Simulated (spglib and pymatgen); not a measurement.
Space group P2₁/c (No. 14); a = 5.890 Å, b = 4.726 Å, c = 10.195 Å, α = 90.00°, β = 90.80°, γ = 90.00°

```tsv
atom	site	symmetry	x	y	z
Mg	4e	1	0.2376	0.0125	0.2777
Mg	2b	-1	0.5000	0.5000	0.5000
P	4e	1	0.2559	0.5753	0.0970
O	4e	1	0.2750	0.2544	0.1042
O	4e	1	0.7448	0.3127	0.0443
O	4e	1	0.5320	0.2297	0.3388
O	4e	1	0.0592	0.6908	0.1770
```

Q: List the spots of the zero-order Laue zone for the beam along [1 -1 0].

A: one of each Friedel pair, out to 0.62 1/Å (kinematic intensities, thin crystal, no double diffraction; above 0.5 % of the strongest):

```csv
hkl,g (1/Å),d (Å),I (%)
110,0.271,3.686,29
1 1 -1,0.288,3.476,2.5
111,0.289,3.457,25
1 1 -2,0.333,2.999,6.9
112,0.336,2.974,5.1
004,0.392,2.548,12
1 1 -3,0.399,2.509,100
113,0.402,2.487,50
1 1 -4,0.475,2.105,1.0
114,0.479,2.088,1.1
220,0.543,1.843,13
115,0.563,1.777,27
2 2 -2,0.575,1.738,56
222,0.579,1.728,49
006,0.589,1.699,0.7
223,0.620,1.614,5.0
```

The structure is the DFT-relaxed one (GGA, GGA+U or r2SCAN) of Materials Project entry mp-560623. Analysis: spglib and pymatgen, 0.01 Å.
